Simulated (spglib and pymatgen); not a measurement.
# La₃Cu₃Bi₄ in I-43d

```cif
data_Bi16Cu12La12
_chemical_formula_sum 'La12 Cu12 Bi16'
_space_group_name_H-M_alt 'I-43d'
_space_group_IT_number 220
_space_group_name_Hall 'I -4bd 2c 3'
_cell_length_a 10.08273
_cell_length_b 10.08273
_cell_length_c 10.08273
_cell_angle_alpha 90.000
_cell_angle_beta 90.000
_cell_angle_gamma 90.000
loop_
_atom_site_label
_atom_site_type_symbol
_atom_site_symmetry_multiplicity
_atom_site_Wyckoff_symbol
_atom_site_fract_x
_atom_site_fract_y
_atom_site_fract_z
_atom_site_occupancy
La1 La 12 b 0.12500 0.50000 0.25000 1
Cu1 Cu 12 a 0.00000 0.25000 0.37500 1
Bi1 Bi 16 c 0.16984 0.16984 0.16984 1
```

Describe the stacking of atomic layers parallel to (001) and the surface mesh of an ideal cut.

Surface mesh 10.083 Å × 10.083 Å, angle 90.0°, area 101.66 Å². The stacking repeats (up to a lateral shift) every 5.041 Å. Layers (atoms within 0.1 Å grouped), per mesh:

| layer | height (Å) | atoms | gap to next (Å) |
|---|---|---|---|
| 1 | 0.00 | Bi2 | 0.45 |
| 2 | 0.45 | Cu La | 0.45 |
| 3 | 0.90 | Bi2 | 0.81 |
| 4 | 1.71 | Cu2 La2 | 0.81 |
| 5 | 2.52 | Bi2 | 0.45 |
| 6 | 2.97 | Cu La | 0.45 |
| 7 | 3.42 | Bi2 | 0.81 |
| 8 | 4.23 | Cu2 La2 | 0.81 |

Coordinates from mp-1105893 of the Materials Project (computed, not measured). Worked out with spglib and pymatgen to 0.01 Å.
